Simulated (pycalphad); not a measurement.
Source of the numbers: pycalphad with the COST 507 light-alloy database (1999); pressure 1 atm. The database dates from 1999; later assessments differ in places, in temperatures and in the compounds included. Amounts are mole fractions of atoms. Kinetics are ignored, which matters at the lower temperatures.

Q: Give the equilibrium state of Al-29.2Zr (at.%) at 502 °C.

A: 
```
T = 775.00 K, P = 101325 Pa, N = 1 mol of atoms
G = -68527 J/mol, H = -30020 J/mol, S = 49.69 J/(mol K)  (SER reference)
chemical potentials (J/mol): Al -51184, Zr -110579
phase             fraction      x(Al)      x(Zr)
AL2ZR               0.5040     0.6667     0.3333
AL3ZR               0.4960     0.7500     0.2500
```

Database names, with the compositions (at.%) that they take in these runs: AL2ZR: Al 67 Zr 33; AL3ZR: Al 75 Zr 25.
